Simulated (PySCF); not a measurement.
Gas-phase reaction: 3 H3SiNH2 + SiF4 ⇌ 3 NH3 + H2 + 4 SiHF

Method: PySCF energies plus ideal-gas RRHO corrections (1 bar). † marks an energy on the PBE0/def2-TZVP geometry and frequencies; other levels use their own. MP2 freezes the core. All species are closed-shell singlets. B3LYP is the form with VWN-RPA correlation. H3SiNH2, SiHF: computed as isolated molecules; such fragments, hydroxides, amides, oligomers or adducts are transient or little studied in the gas. MP2 isn't extrapolated to the basis-set limit.

| level | ΔH°(298 K), kJ |
|---|---|
| B3LYP/def2-TZVP† | (withheld) |
| BLYP/def2-TZVP† | 864 |
| MP2/def2-SVP† | 1026 |
| PBE0/def2-QZVP† | (withheld) |
| PBE0/def2-TZVP | (withheld) |
| r2SCAN/def2-TZVP† | (withheld) |
| ωB97M-V/def2-TZVP† | 979 |
| ωB97X-V/def2-TZVP† | 1042 |

Problem. Fill in the missing entries.

Solution. 
- B3LYP/def2-TZVP†, ΔH°(298 K), kJ: 945
- PBE0/def2-QZVP†, ΔH°(298 K), kJ: 1012
- PBE0/def2-TZVP, ΔH°(298 K), kJ: 1021
- r2SCAN/def2-TZVP†, ΔH°(298 K), kJ: 1078
